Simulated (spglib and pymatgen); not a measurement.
An unreduced description of a crystal follows.

```cif
data_Ba12Fe4S20
_chemical_formula_sum 'Ba12 Fe4 S20'
_space_group_name_H-M_alt 'P 1'
_space_group_IT_number 1
_cell_length_a 14.78427
_cell_length_b 12.86076
_cell_length_c 8.54632
_cell_angle_alpha 131.646
_cell_angle_beta 54.685
_cell_angle_gamma 112.590
loop_
_space_group_symop_operation_xyz
  'x, y, z'
loop_
_atom_site_label
_atom_site_type_symbol
_atom_site_fract_x
_atom_site_fract_y
_atom_site_fract_z
_atom_site_occupancy
Ba1 Ba 0.18290 0.12375 0.30876 1
Ba2 Ba 0.37726 0.39275 0.06704 1
Ba3 Ba 0.02154 0.89275 0.74582 1
Ba4 Ba 0.52154 0.35475 0.38476 1
Ba5 Ba 0.68290 0.12375 0.49910 1
Ba6 Ba 0.87726 0.85475 0.35210 1
Ba7 Ba 0.21590 0.62375 0.96610 1
Ba8 Ba 0.87726 0.39275 0.89010 1
Ba9 Ba 0.02154 0.35475 0.20782 1
Ba10 Ba 0.37726 0.85475 0.52904 1
Ba11 Ba 0.52154 0.89275 0.92276 1
Ba12 Ba 0.71590 0.62375 0.77576 1
Fe1 Fe 0.79942 0.12375 0.97494 1
Fe2 Fe 0.59938 0.62375 0.29992 1
Fe3 Fe 0.29942 0.12375 0.59988 1
Fe4 Fe 0.09938 0.62375 0.67498 1
S1 S 0.96205 0.62375 0.29553 1
S2 S 0.76028 0.31860 0.32733 1
S3 S 0.70281 0.12375 0.85766 1
S4 S 0.42110 0.62375 0.53208 1
S5 S 0.26028 0.92890 0.32577 1
S6 S 0.69599 0.62375 0.41720 1
S7 S 0.46205 0.62375 0.95403 1
S8 S 0.63852 0.81860 0.33723 1
S9 S 0.19599 0.62375 0.36448 1
S10 S 0.76028 0.92890 0.93763 1
S11 S 0.92110 0.62375 0.79938 1
S12 S 0.43675 0.12375 0.97933 1
S13 S 0.20281 0.12375 0.91038 1
S14 S 0.63852 0.42890 0.94753 1
S15 S 0.26028 0.31860 0.71547 1
S16 S 0.47770 0.12375 0.47548 1
S17 S 0.13852 0.42890 0.55939 1
S18 S 0.13852 0.81860 0.94909 1
S19 S 0.97770 0.12375 0.74278 1
S20 S 0.93675 0.12375 0.32083 1
```

Q: Find the space group, the conventional cell and the occupied Wyckoff positions.

A: Orthorhombic, point group mmm, Pearson symbol oP36; the primitive cell holds 36 atoms. Sites, in one of the equivalent choices of origin:

Space group Pnma (No. 62); a = 12.064 Å, b = 9.610 Å, c = 8.546 Å, α = β = γ = 90.00°

```
atom  site  symmetry       x       y       z
----  ----  --------  ------  ------  ------
Ba      8d         1  0.3221  0.0190  0.4115
Ba      4c       .m.  0.0165  0.7500  0.4048
Fe      4c       .m.  0.1000  0.2500  0.1875
S       8d         1  0.0609  0.0552  0.3059
S       4c       .m.  0.2373  0.2500  0.6707
S       4c       .m.  0.0034  0.2500  0.9736
S       4c       .m.  0.2783  0.2500  0.1336
```

Structure: Materials Project mp-630328, relaxed with DFT. (spglib and pymatgen; tolerance 0.01 Å.)
